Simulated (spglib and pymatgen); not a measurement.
Data:

```
CELL_PARAMETERS angstrom
      0.00000     4.50673     4.50673
      4.50673     0.00000     4.50673
      4.50673     4.50673     0.00000
ATOMIC_POSITIONS crystal
  Cs 0.25000 0.25000 0.25000
  Cs 0.75000 0.75000 0.75000
  Na 0.50000 0.50000 0.50000
  Tb 0.00000 0.00000 0.00000
  F  0.75703 0.24297 0.24297
  F  0.24297 0.75703 0.75703
  F  0.24297 0.75703 0.24297
  F  0.75703 0.24297 0.75703
  F  0.24297 0.24297 0.75703
  F  0.75703 0.75703 0.24297
```

Task: Find the space group, the conventional cell and the occupied Wyckoff positions.

Result: Cubic, point group m-3m, Pearson symbol cF40; the primitive cell holds 10 atoms. Sites, in one of the equivalent choices of origin:

Space group Fm-3m (No. 225); a = 9.013 Å, b = 9.013 Å, c = 9.013 Å, α = 90.00°, β = 90.00°, γ = 90.00°

```tsv
atom	site	symmetry	x	y	z
Cs	8c	-43m	0.2500	0.2500	0.2500
Na	4b	m-3m	0.5000	0.5000	0.5000
Tb	4a	m-3m	0.0000	0.0000	0.0000
F	24e	4m.m	0.0000	0.0000	0.2430
```

Structure: Materials Project mp-1206873, relaxed with DFT. By spglib and pymatgen, symprec 0.01 Å.
